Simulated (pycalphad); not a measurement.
Source of the numbers: pycalphad with the COST 507 light-alloy database (1999); pressure 1 atm. The data set is of 1999 and partly superseded. Diffusion is slow at the low end, where real alloys seldom reach equilibrium.

Molar enthalpy of Al-10.03Mg (at.%) in equilibrium (SER reference):

| T (K) | H (kJ/mol) | phases |
|---|---|---|
| 1100 | 33.11 | liquid |
| 1060 | 31.83 | liquid |
| 1020 | 30.55 | liquid |
| 980 | 29.27 | liquid |
| 940 | 27.99 | liquid |
| 900 | 26.72 | liquid |
| 860 | 20.45 | fcc + liquid |
| 820 | 16.29 | fcc + liquid |
| 780 | 14.04 | fcc |
| 740 | 12.84 | fcc |
| 700 | 11.66 | fcc |
| 660 | 10.49 | fcc |
| 620 | 9.34 | fcc + ALMG_BETA |
| 580 | 7.95 | fcc + ALMG_BETA |
| 540 | 6.64 | fcc + ALMG_BETA |
| 500 | 5.38 | fcc + ALMG_BETA |
| 460 | 4.18 | fcc + ALMG_BETA |
| 420 | 3.02 | fcc + ALMG_BETA |
| 380 | 1.91 | fcc + ALMG_BETA |

Cooling from 900 K to 780 K, across the freezing range, releases 12.7 kJ/mol, or 475 J/g. The slope is 32 J/(mol K) in the liquid and 30 J/(mol K) just below the solidus, where it includes any heat of precipitation. Liquidus 887 K, solidus 793 K. Changes were sought between steps of 40 K, so a narrower field can be missed.

Database names, with the compositions (at.%) that they take in these runs: ALMG_BETA: Al 61 Mg 39.
